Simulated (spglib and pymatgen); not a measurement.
Space group Pnma (No. 62); a = 8.398 Å, b = 11.789 Å, c = 8.168 Å, α = β = γ = 90.00°

```json
[
 {"atom": "Cs", "site": "4c", "symmetry": ".m.", "x": "0.0531", "y": "0.7500", "z": "0.0116"},
 {"atom": "Eu", "site": "4b", "symmetry": "-1", "x": "0.0000", "y": "0.0000", "z": "0.5000"},
 {"atom": "Br", "site": "8d", "symmetry": "1", "x": "0.2043", "y": "0.0338", "z": "0.7984"},
 {"atom": "Br", "site": "4c", "symmetry": ".m.", "x": "0.0080", "y": "0.2500", "z": "0.4353"}
]
```

Question: Treat the ions as point charges Cs +1, Eu +2, Br -1: what are the Madelung potentials and the lattice sum per formula unit?

Answer: Ewald energy -30.03 eV per CsEuBr3 (-2897 kJ/mol). Potentials: Cs (4c) -6.94 V, Eu (4b) -14.71 V, Br (8d) 7.88 V, Br (4c) 7.95 V (zero of potential: the cell average). This is the point-charge term alone, without repulsion, polarisation or covalency.

Coordinates from mp-638685 of the Materials Project (computed, not measured). (spglib and pymatgen; tolerance 0.01 Å.)
